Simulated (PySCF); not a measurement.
Gas-phase reaction: Ge3H8 + SiH4 + 2 SiH3 = 3 H3SiGeH3

Computed with PySCF and rigid-rotor harmonic-oscillator thermochemistry at 1 bar. † marks an energy on the PBE0/def2-TZVP geometry and frequencies; other levels use their own. MP2 freezes the core. 6-31G* has spherical d functions here. Open shells (unrestricted): SiH3 (multiplicity 2); the rest are closed-shell singlets. Ge: all electrons, no relativistic terms. MP2 isn't extrapolated to the basis-set limit; its ΔH°(298 K) is -269.3 kJ in def2-SVP and -284.2 kJ in def2-TZVPP. The harmonic model lacks anharmonicity and excited electronic states, which grow with temperature; levels with a mode under 35 cm⁻¹ are left out. Internal rotation in Ge3H8, H3SiGeH3 is treated as a harmonic vibration of one conformer, which makes the entropy rough.

ΔH° and ΔS° at 298 K: HF/6-31G* -214 kJ, -150 J/K; MP2/def2-SVP† -269 kJ, -147 J/K; MP2/def2-TZVPP† -284 kJ, -147 J/K; PBE/def2-TZVP† -290 kJ, -147 J/K; PBE0/def2-SVP† -292 kJ, -147 J/K; PBE0/def2-TZVP -290 kJ, -147 J/K.

Problem. With the heat capacities included, give log10 K (1 bar) at 500, 800, 1400, 1600, 2500 K from HF/6-31G*, MP2/def2-SVP†, MP2/def2-TZVPP†, PBE/def2-TZVP†, PBE0/def2-SVP†, PBE0/def2-TZVP.

Solution. 
```json
[
 {"T (K)": "500", "HF/6-31G*": "14.6", "MP2/def2-SVP†": "20.5", "MP2/def2-TZVPP†": "22.0", "PBE/def2-TZVP†": "22.6", "PBE0/def2-SVP†": "22.9", "PBE0/def2-TZVP": "22.7"},
 {"T (K)": "800", "HF/6-31G*": "6.2", "MP2/def2-SVP†": "10.0", "MP2/def2-TZVPP†": "11.0", "PBE/def2-TZVP†": "11.3", "PBE0/def2-SVP†": "11.5", "PBE0/def2-TZVP": "11.4"},
 {"T (K)": "1400", "HF/6-31G*": "0.4", "MP2/def2-SVP†": "2.7", "MP2/def2-TZVPP†": "3.3", "PBE/def2-TZVP†": "3.5", "PBE0/def2-SVP†": "3.6", "PBE0/def2-TZVP": "3.5"},
 {"T (K)": "1600", "HF/6-31G*": "-0.5", "MP2/def2-SVP†": "1.5", "MP2/def2-TZVPP†": "2.0", "PBE/def2-TZVP†": "2.2", "PBE0/def2-SVP†": "2.3", "PBE0/def2-TZVP": "2.2"},
 {"T (K)": "2500", "HF/6-31G*": "-2.7", "MP2/def2-SVP†": "-1.4", "MP2/def2-TZVPP†": "-1.1", "PBE/def2-TZVP†": "-1.0", "PBE0/def2-SVP†": "-0.9", "PBE0/def2-TZVP": "-0.9"}
]
```
